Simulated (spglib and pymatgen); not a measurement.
Space group Fm-3m (No. 225); a = b = c = 11.5697 Å, α = β = γ = 90.00°

```tsv
atom	site	symmetry	x	y	z
Zr	24e	4m.m	0.0000	0.0000	0.2907
Co	32f	.3m	0.1205	0.1205	0.1205
Co	32f	.3m	0.3260	0.3260	0.3260
Ge	24d	m.mm	0.0000	0.2500	0.2500
Ge	4a	m-3m	0.0000	0.0000	0.0000
```

Primitive lattice vectors (Å):
```
0.0000  5.7849  5.7849
5.7849  0.0000  5.7849
5.7849  5.7849  0.0000
```

### Question
Give the reciprocal lattice vectors (with 2π) and the volume of the Brillouin zone.

### Answer
rows in 1/Å:
```
-0.5431   0.5431   0.5431
 0.5431  -0.5431   0.5431
 0.5431   0.5431  -0.5431
```

Zone volume 0.6407 Å⁻³.

### Question
Reduce the Γ-centred 4×4×4 Monkhorst–Pack mesh by symmetry and time reversal: how many points are left?

### Answer
8 of 64.

### Question
Which high-symmetry points and path would a band plot use?

### Answer
One answer among several that fit: the path of Hinuma et al. (seekpath, lattice type cF2): Γ–X, X–U, K–Γ, Γ–L, L–W, W–X.

```tsv
point	k1	k2	k3
Γ	0.0000	0.0000	0.0000
X	0.5000	0.0000	0.5000
U	0.6250	0.2500	0.6250
K	0.3750	0.3750	0.7500
L	0.5000	0.5000	0.5000
W	0.5000	0.2500	0.7500
```

Coordinates from mp-672654 of the Materials Project (computed, not measured). (spglib and pymatgen; tolerance 0.01 Å.)
